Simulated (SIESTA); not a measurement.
**Worked example: self-consistent single point of Cs2Pt (P6_3/mmc, 6 atoms in the cell) in SIESTA**

Method: GGA PBEsol, numerical atomic orbitals DZP, PseudoDojo PBEsol standard norm-conserving potentials (rewritten from UPF to PSML) (SIESTA).

Input as run:

```
# files in the folder: Cs.psml Pt.psml (PseudoDojo PBEsol standard)
SystemName  Cs2Pt
SystemLabel cs2pt

NumberOfAtoms                6
NumberOfSpecies              2
%block ChemicalSpeciesLabel
  1 55 Cs
  2 78 Pt
%endblock ChemicalSpeciesLabel
LatticeConstant              1.0 Bohr
%block LatticeVectors
    10.973904167    0.000000000    0.000000000
    -5.486952084    9.503680235    0.000000000
     0.000000000    0.000000000   14.923715227
%endblock LatticeVectors
AtomicCoordinatesFormat      Bohr
%block AtomicCoordinatesAndAtomicSpecies
     5.486957571    3.167890244    3.730928807  1
    -0.000005487    6.335789991   11.192786420  1
     0.000000000    0.000000000    0.000000000  1
     0.000000000    0.000000000    7.461857613  1
     5.486957571    3.167890244   11.192786420  2
    -0.000005487    6.335789991    3.730928807  2
%endblock AtomicCoordinatesAndAtomicSpecies

XC.functional                GGA
XC.authors                   PBEsol
PAO.BasisSize                DZP
PAO.EnergyShift              0.005 Ry
MeshCutoff                   400 Ry
%block kgrid.MonkhorstPack
    5   0   0  0.0
    0   5   0  0.0
    0   0   3  0.0
%endblock kgrid.MonkhorstPack
OccupationFunction           FD
ElectronicTemperature        10 K

MaxSCFIterations             150
SCF.Mixer.Method             Pulay
SCF.Mixer.Weight             0.2
SCF.Mixer.History            6
SCF.DM.Tolerance             1.0E-05
Diag.ParallelOverK           true
WriteForces                  true
```

Log, with long lists cut:

```
reinit: Reading from file input.fdf

reinit: System Name: Cs2Pt
reinit: System Label: cs2pt

coor:   Atomic-coordinates input format  =     Cartesian coordinates
coor:                                            (in Bohr units)

siesta: Atomic coordinates (Bohr) and species
siesta:      5.48696   3.16789   3.73093  1        1
siesta:     -0.00001   6.33579  11.19279  1        2
siesta:      0.00000   0.00000   0.00000  1        3
siesta:      0.00000   0.00000   7.46186  1        4
siesta:      5.48696   3.16789  11.19279  2        5
siesta:     -0.00001   6.33579   3.73093  2        6

siesta: System type = bulk

initatomlists: Number of atoms, orbitals, and projectors:      6    74   136

siesta: ******************** Simulation parameters ****************************
redata: Spin configuration                          = none
redata: Time-Reversal Symmetry                      = T
redata: Number of Atomic Species                    =        2
redata: Mesh Cutoff                                 =   400.0000 Ry
redata: Net charge of the system                    =     0.0000 |e|
redata: Min. number of SCF Iter                     =        0
redata: Max. number of SCF Iter                     =      150
redata: SCF convergence failure will abort job
redata: SCF mix quantity                            = Hamiltonian
redata: Mix DM or H after convergence               =   F
redata: Recompute H after scf cycle                 =   F
redata: Mix DM in first SCF step                    =   T
redata: No kicks to SCF
redata: DM Mixing Weight for Kicks                  =     0.5000
redata: Require Harris convergence for SCF          =   F
redata: Harris energy tolerance for SCF             =     0.000100 eV
redata: Require DM convergence for SCF              =   T
redata: DM tolerance for SCF                        =     0.000010
redata: Require EDM convergence for SCF             =   F
redata: EDM tolerance for SCF                       =     0.001000 eV
redata: Require H convergence for SCF               =   T
redata: Hamiltonian tolerance for SCF               =     0.001000 eV
redata: Require (free) Energy convergence for SCF   =   F
redata: (free) Energy tolerance for SCF             =     0.000100 eV
redata: Using DFT-D3 dispersion                     =   F
redata: Using Saved Data (generic)                  =   F
redata: Method of Calculation                       = Diagonalization
redata: Electronic Temperature                      =    10.0000 K
redata: Number of TDED substeps                     =        3
redata: Dynamics option                             = Single-point calculation
redata: Save all siesta data in one NC              =   F
redata: ***********************************************************************

%block SCF.Mixers
  Pulay
%endblock SCF.Mixers

%block SCF.Mixer.Pulay
  # Mixing method
  method pulay
  variant stable

  # Mixing options
  weight 0.2000
  weight.linear 0.2000
  history 6
%endblock SCF.Mixer.Pulay

DM_history_depth set to one: no extrapolation allowed by default for geometry relaxation
Size of DM history Fstack: 1
Total number of electrons:    72.000000
Total ionic charge:    72.000000

* ProcessorY, Blocksize:    1  64

* Orbital distribution balance (max,min):    74    74

 Kpoints in:           45 . Kpoints trimmed:           38

siesta: k-grid: Number of k-points = 38
siesta: k-points from Monkhorst-Pack grid
siesta: k-cutoff (effective) =    11.846 Ang
siesta: k-point supercell and displacements
siesta: k-grid:     5     0     0      0.000
siesta: k-grid:     0     5     0      0.000
siesta: k-grid:     0     0     3      0.000

diag: Algorithm                                     = D&C
diag: Parallel over k                               =   F
diag: Use parallel 2D distribution                  =   F
diag: Parallel block-size                           = 64
diag: Parallel distribution                         =     1 x     1
diag: Used triangular part                          = Lower
diag: Absolute tolerance                            =  0.100E-15
diag: Orthogonalization factor                      =  0.100E-05
diag: Memory factor                                 =  1.0000

superc: Internal auxiliary supercell:     7 x     7 x     5  =     245
superc: Number of atoms, orbitals, and projectors:   1470  18130  33320

                        Single-point calculation

superc: Internal auxiliary supercell:     7 x     7 x     5  =     245
superc: Number of atoms, orbitals, and projectors:   1470  18130  33320

outcell: Unit cell vectors (Ang):
        5.807140    0.000000    0.000000
       -2.903570    5.029131    0.000000
        0.000000    0.000000    7.897290

outcell: Cell vector modules (Ang)   :    5.807140    5.807140    7.897290
outcell: Cell angles (23,13,12) (deg):     90.0000     90.0000    120.0000
outcell: Cell volume (Ang**3)        :    230.6393
new_DM -- step:     1
Initializing Density Matrix...

Attempting to read DM from file... Failed...
DM filled with atomic data:

InitMesh: MESH = 64 x 64 x 96 = 393216
InitMesh: Mesh cutoff (required, used) =   400.000   408.402 Ry

stepf: Fermi-Dirac step function

        iscf     Eharris(eV)        E_KS(eV)     FreeEng(eV)     dDmax    Ef(eV) dHmax(eV)
   scf:    1    -9619.638991    -9640.853016    -9640.853016  3.669208 -4.293786  2.473600
   scf:    2    -9641.575778    -9641.223213    -9641.223213  0.134464 -4.728790  1.773939
   scf:    3    -9641.906795    -9641.617077    -9641.617077  0.311788 -4.368251  0.077552
   scf:    4    -9641.617862    -9641.617485    -9641.617485  0.008256 -4.378000  0.050433
   scf:    5    -9641.618360    -9641.617950    -9641.617950  0.022117 -4.348883  0.006583
   scf:    6    -9641.617916    -9641.617945    -9641.617945  0.007399 -4.341861  0.016280
   scf:    7    -9641.617963    -9641.617956    -9641.617956  0.002571 -4.344528  0.005639
   scf:    8    -9641.617957    -9641.617956    -9641.617956  0.000174 -4.345323  0.004757
   scf:    9    -9641.617958    -9641.617958    -9641.617958  0.001107 -4.346321  0.000005
   scf:   10    -9641.617958    -9641.617958    -9641.617958  0.000002 -4.346322  0.000003

SCF Convergence by DM+H criterion
max |DM_out - DM_in|         :     0.0000017086
max |H_out - H_in|      (eV) :     0.0000034169
SCF cycle converged after 10 iterations

Using DM_out to compute the final energy and forces

siesta: E_KS(eV) =            -9641.6180

siesta: E_KS - E_eggbox =     -9641.6180

siesta: Atomic forces (eV/Ang):
     1   -0.000017    0.000010   -0.000000
     2    0.000017   -0.000010   -0.000000
     3   -0.000000   -0.000000   -0.000000
     4    0.000000   -0.000000    0.000000
     5   -0.000014    0.000008    0.000000
     6    0.000014   -0.000008    0.000000
   Tot   -0.000000   -0.000000    0.000000
   Max    0.000017
   Res    0.000008    sqrt( Sum f_i^2 / 3N )
   Max    0.000017    constrained

Stress tensor Voigt[x,y,z,yz,xz,xy] (kbar):      -21.71      -21.71      -17.92       -0.00        0.00        0.00
(Free)E + p*V (eV/cell)    -9638.6744
Target enthalpy (eV/cell)    -9641.6180

siesta: Program's energy decomposition (eV):
siesta: Ebs     =     -1732.180787
siesta: Eions   =     13624.474791
siesta: Ena     =      2532.802885
siesta: Ekin    =      2610.973778
siesta: Enl     =       789.663852
siesta: Eso     =         0.000000
siesta: Edftu   =         0.000000
siesta: DEna    =        81.139120
siesta: DUscf   =         2.319515
siesta: DUext   =         0.000000
siesta: Ex      =     -1881.348798
siesta: Ec      =      -152.693516
siesta: Exc     =     -2034.042315
siesta: Eharris =     -9641.617958
siesta: Etot    =     -9641.617958
siesta: FreeEng =     -9641.617958

siesta: Stress tensor (static) (eV/Ang**3):
siesta:    -0.013553    0.000003   -0.000000
siesta:     0.000003   -0.013549   -0.000000
siesta:     0.000000   -0.000000   -0.011185

siesta: Cell volume =        230.639310 Ang**3

siesta: Pressure (static):
siesta:                Solid            Molecule  Units
siesta:           0.00013900          0.00013900  Ry/Bohr**3
siesta:           0.01276239          0.01276256  eV/Ang**3
siesta:          20.44760096         20.44787916  kBar
```

The run converged in 10 iterations.

The starting cell comes from a database of computed structures (which also holds hypothetical and non-ambient phases and stackings), without a prior relaxation at this level. Values carry the incompleteness of an atom-centred basis.

Cost on one core of a shared machine: roughly 50 s.
